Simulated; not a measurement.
Space group P6₃mc (No. 186); a = b = 4.836 Å, c = 7.940 Å, α = β = 90.00°, γ = 120.00°

```
atom  site  symmetry       x       y       z
----  ----  --------  ------  ------  ------
In      2b       3m.  0.6667  0.3333  0.0001
Bi      2b       3m.  0.3333  0.6667  0.1251
```

Problem. What layers does a cut along (110) meet, and what is the surface unit cell?

Solution. Surface mesh 7.940 Å × 8.376 Å, angle 90.0°, area 66.50 Å². The stacking repeats (up to a lateral shift) every 2.418 Å. Layers (atoms within 0.1 Å grouped), per mesh:

```csv
layer,height (Å),atoms,gap to next (Å)
1,0.00,Bi2 In2,2.42
```

Relaxed structure: PBE, not spin-polarised, no dispersion term. The cell is a decorated prototype, which may or may not be a known phase. By spglib and pymatgen, symprec 0.01 Å.
